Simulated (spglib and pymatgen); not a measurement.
## Sr$_{2}$NiTeO$_{6}$: a form to analyse

```cif
data_Ni2O12Sr4Te2
_chemical_formula_sum 'Sr4 Ni2 Te2 O12'
_space_group_name_H-M_alt 'I4/m'
_space_group_IT_number 87
_space_group_name_Hall '-I 4'
_cell_length_a 5.61391
_cell_length_b 5.61391
_cell_length_c 8.14284
_cell_angle_alpha 90.000
_cell_angle_beta 90.000
_cell_angle_gamma 90.000
loop_
_atom_site_label
_atom_site_type_symbol
_atom_site_symmetry_multiplicity
_atom_site_Wyckoff_symbol
_atom_site_fract_x
_atom_site_fract_y
_atom_site_fract_z
_atom_site_occupancy
Sr1 Sr 4 d 0.00000 0.50000 0.25000 1
Ni1 Ni 2 a 0.00000 0.00000 0.00000 1
Te1 Te 2 b 0.00000 0.00000 0.50000 1
O1 O 4 e 0.00000 0.00000 0.25972 1
O2 O 8 h 0.21282 0.30421 0.00000 1
```

Compute the powder pattern for Mo Kα radiation (λ = 0.71073 Å).

Simulated powder pattern, Mo Kα, λ = 0.71073 Å (kinematic, ideal powder, no thermal factors, no anomalous dispersion; the 30 strongest lines at most, above 1 %, up to 2θ = 45°):

```json
[
 {"2θ (°)": "8.82", "I/Imax (%)": "12", "hkl": "(101)"},
 {"2θ (°)": "10.01", "I/Imax (%)": "1.4", "hkl": "(002)"},
 {"2θ (°)": "10.27", "I/Imax (%)": "2.0", "hkl": "(110)"},
 {"2θ (°)": "14.36", "I/Imax (%)": "100", "hkl": "(112)"},
 {"2θ (°)": "14.55", "I/Imax (%)": "53", "hkl": "(200)"},
 {"2θ (°)": "16.72", "I/Imax (%)": "1.9", "hkl": "(103)"},
 {"2θ (°)": "17.04", "I/Imax (%)": "5.1", "hkl": "(211)+(121)"},
 {"2θ (°)": "17.69", "I/Imax (%)": "3.1", "hkl": "(202)"},
 {"2θ (°)": "20.11", "I/Imax (%)": "20", "hkl": "(004)"},
 {"2θ (°)": "20.63", "I/Imax (%)": "34", "hkl": "(220)"},
 {"2θ (°)": "22.23", "I/Imax (%)": "2.0", "hkl": "(213)+(123)"},
 {"2θ (°)": "24.91", "I/Imax (%)": "25", "hkl": "(204)"},
 {"2θ (°)": "25.23", "I/Imax (%)": "49", "hkl": "(312)+(132)"},
 {"2θ (°)": "26.87", "I/Imax (%)": "1.7", "hkl": "(321)+(231)"},
 {"2θ (°)": "28.96", "I/Imax (%)": "24", "hkl": "(224)"},
 {"2θ (°)": "29.33", "I/Imax (%)": "11", "hkl": "(400)"},
 {"2θ (°)": "30.69", "I/Imax (%)": "1.4", "hkl": "(141)+(411)"},
 {"2θ (°)": "32.13", "I/Imax (%)": "11", "hkl": "(116)"},
 {"2θ (°)": "32.81", "I/Imax (%)": "8.7", "hkl": "(332)"},
 {"2θ (°)": "32.89", "I/Imax (%)": "12", "hkl": "(240)+(420)"},
 {"2θ (°)": "35.82", "I/Imax (%)": "11", "hkl": "(404)"},
 {"2θ (°)": "38.49", "I/Imax (%)": "13", "hkl": "(316)+(136)"},
 {"2θ (°)": "38.85", "I/Imax (%)": "14", "hkl": "(244)+(424)"},
 {"2θ (°)": "39.07", "I/Imax (%)": "11", "hkl": "(152)+(512)"},
 {"2θ (°)": "40.87", "I/Imax (%)": "1.9", "hkl": "(008)"},
 {"2θ (°)": "41.97", "I/Imax (%)": "2.9", "hkl": "(440)"},
 {"2θ (°)": "43.60", "I/Imax (%)": "4.0", "hkl": "(208)"},
 {"2θ (°)": "44.06", "I/Imax (%)": "3.3", "hkl": "(336)"},
 {"2θ (°)": "44.58", "I/Imax (%)": "8.6", "hkl": "(532)+(352)"},
 {"2θ (°)": "44.64", "I/Imax (%)": "2.3", "hkl": "(600)"}
]
```

Structure: Materials Project mp-1205327, relaxed with DFT. Worked out with spglib and pymatgen to 0.01 Å.
